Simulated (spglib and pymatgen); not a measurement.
```
Ti3B4Mo3
1.0
    3.16808     0.00000     0.00000
    0.00000     4.22701     4.26436
    0.00000    -4.22701     4.26436
Ti B Mo
3 4 3
Direct
  0.00000   0.49975   0.99889
  0.00000   0.99889   0.49975
  0.50000   0.82468   0.82468
  0.00000   0.39166   0.39166
  0.00000   0.60789   0.60789
  0.00000   0.10794   0.89240
  0.00000   0.89240   0.10794
  0.50000   0.17882   0.17882
  0.50000   0.67610   0.32186
  0.50000   0.32186   0.67610
```

Compute the reciprocal basis b1, b2, b3 (a_i·b_j = 2π δ_ij).

rows in 1/Å:
```
 1.9833   0.0000   0.0000
 0.0000   0.7432   0.7367
 0.0000  -0.7432   0.7367
```

Zone volume 2.172 Å⁻³.

How many irreducible k-points remain of a Γ-centred 10×6×6 mesh, with time reversal?

78 of 360.

The structure is the DFT-relaxed one (GGA, GGA+U or r2SCAN) of Materials Project entry mp-1217082. By spglib and pymatgen, symprec 0.01 Å.
